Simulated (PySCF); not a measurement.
Gas-phase reaction: InHCl2 + F ⇌ InF + Cl + HCl

Method: PySCF energies plus ideal-gas RRHO corrections (1 bar). † marks an energy on the PBE0/def2-TZVP geometry and frequencies; other levels use their own. MP2 and CCSD(T) freeze the core. Open shells (unrestricted): F (multiplicity 2), Cl (multiplicity 2); the rest are closed-shell singlets. Spin-orbit splitting is ignored; it lowers the true energy and changes the entropy of F, Cl. In: scalar-relativistic def2 core potential, no spin-orbit coupling. InHCl2: computed as isolated molecules; such fragments, hydroxides, amides, oligomers or adducts are transient or little studied in the gas. MP2 isn't extrapolated to the basis-set limit. CCSD(T) isn't extrapolated to the basis-set limit.

PBE0/def2-SVP† gives ΔH°(298 K) = -38 kJ.

**Question.** What do MP2/def2-SVP†, PBE0/def2-TZVP, CCSD(T)/def2-TZVPP† give?

**Answer.** MP2/def2-SVP†: -50 kJ; PBE0/def2-TZVP: -47 kJ; CCSD(T)/def2-TZVPP†: -59 kJ. For scale, ΔH°(298 K) is -38 kJ at this level, -45 kJ at ωB97M-V/def2-TZVP†, and runs from -142 to 16 kJ over the 18 levels computed.
